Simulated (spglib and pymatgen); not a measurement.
# MgZr(SO$_{4}$)$_{3}$ structure problem

A powder of MgZr(SO4)3 is trigonal.

Simulated powder pattern, Cu Kα1, λ = 1.54056 Å (kinematic, ideal powder, no thermal factors, no anomalous dispersion; the 18 strongest lines at most, above 1 %, up to 2θ = 90°):

| 2θ (°) | I/Imax (%) |
|---|---|
| 13.93 | 68 |
| 19.44 | 44 |
| 20.06 | 14 |
| 23.27 | 100 |
| 24.50 | 9.6 |
| 28.07 | 37 |
| 31.07 | 40 |
| 31.11 | 11 |
| 31.86 | 8.6 |
| 34.75 | 10 |
| 35.11 | 15 |
| 44.66 | 9.2 |
| 45.54 | 7.6 |
| 47.58 | 14 |
| 51.06 | 16 |
| 54.61 | 8.2 |
| 54.87 | 12 |
| 59.52 | 8.4 |

**Question.** What lattice and cell parameters give these lines?

**Answer.** Centring R, a = b = 8.8471 Å, c = 22.7127 Å, α = β = 90.00°, γ = 120.00°. Lines: 13.93° (0 1 -1 2), 19.44° (1 0 -1 4), 20.06° (1 1 -2 0), 23.27° (1 1 -2 3), 24.50° (2 0 -2 2), 28.07° (0 2 -2 4), 31.07° (1 1 -2 6), 31.11° (2 1 -3 1), 31.86° (1 2 -3 2), 34.75° (2 1 -3 4), 35.11° (3 0 -3 0), 44.66° (1 2 -3 8), 45.54° (1 3 -4 4), 47.58° (2 2 -4 6), 51.06° (2 1 -3 10), 54.61° (3 2 -5 4), 54.87° (4 1 -5 0), 59.52° (1 3 -4 10). The structure behind the pattern has space group R3c, hexagonal axes (No. 161); the lines alone need not fix it.

Coordinates from mp-2713981 of the Materials Project (computed, not measured). Analysis: spglib and pymatgen, 0.01 Å.
